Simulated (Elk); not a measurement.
Input and output of a self-consistent single point for C (R-3m, 2 atoms in the cell) (Elk).

Method of the run: PBE, all-electron FP-LAPW, Elk's shipped species files, default APW+lo basis in Elk.

```yaml
crystal:
  lattice:
    - [0.00000, 1.79242, 1.79242]
    - [1.79242, 0.00000, 1.79242]
    - [1.79242, 1.79242, 0.00000]
  atoms:
    - { symbol: C, position: [0.00805, 0.00805, 0.00805] }
    - { symbol: C, position: [0.25000, 0.25000, 0.25000] }
```

Reference input (self-consistent single point, DFT, PBE, all-electron FP-LAPW, Elk's shipped species files, default APW+lo basis): xctype = 20; swidth = 0.000367493 Ha; ngridk = 4 4 4; maxscl = 100. This run's input differs from it in these lines:

```diff
@@ -5,2 +5,5 @@
   20
+
+rgkmax
+  9.26
```

Output, abridged:

```
│ Self-consistent loop started │
│ Loop number : 1 │
 total energy                :     -78.0750272859
│ Loop number : 2 │
 total energy                :     -78.0562217693
RMS change in Kohn-Sham potential (target) :    4.807939391     (  0.1000000000E-05)
Absolute change in total energy (target)   :   0.1880551660E-01 (  0.1000000000E-03)
│ Loop number : 3 │
 total energy                :     -77.1162317055
RMS change in Kohn-Sham potential (target) :    2.549651289     (  0.1000000000E-05)
Absolute change in total energy (target)   :   0.9446914430     (  0.1000000000E-03)
│ Loop number : 4 │
   [... lines left out ...]
Absolute change in total energy (target)   :   0.2463618878E-03 (  0.1000000000E-03)
│ Loop number : 98 │
 total energy                :     -76.2227211602
RMS change in Kohn-Sham potential (target) :   0.9298503167E-04 (  0.1000000000E-05)
Absolute change in total energy (target)   :   0.1049263406E-03 (  0.1000000000E-03)
│ Loop number : 99 │
 total energy                :     -76.2229927010
RMS change in Kohn-Sham potential (target) :   0.1901581013E-03 (  0.1000000000E-05)
Absolute change in total energy (target)   :   0.2453091610E-03 (  0.1000000000E-03)
│ Loop number : 100 │
Reached self-consistent loops maximum

Energies :
 Fermi                       :     0.457341296167
 total energy                :     -76.2232421417

Density of states at Fermi energy :   0.2721156530E-06
 (states/Hartree/unit cell)

Estimated indirect band gap :   0.1440438452
 from k-point      1 to k-point      4
Estimated direct band gap   :   0.1727821700
 at k-point      1

Charges :
 core                        :    4.000000000
 valence                     :    8.000000000
 interstitial                :    3.520894029
 muffin-tins (core leakage)
  species :    1 (C)
   atom    1                 :    4.239552986     (  0.1240516922E-03)
   atom    2                 :    4.239552986     (  0.1240516922E-03)
 total in muffin-tins        :    8.479105971
 total calculated charge     :    11.99552648
 total charge                :    12.00000000
 error                       :   0.4473521809E-02

│ Self-consistent loop stopped │
```

The run ended unconverged after 100 iterations. 

The starting cell has typed, rounded lattice constants, without a prior relaxation at this level. Its lattice was rescaled by up to half a per cent. One atom was moved a little off its site on purpose. Values depend on the basis (sphere radii, cutoffs, local orbitals), which need not be converged.

Cost on one core of a shared machine: roughly 80 s.
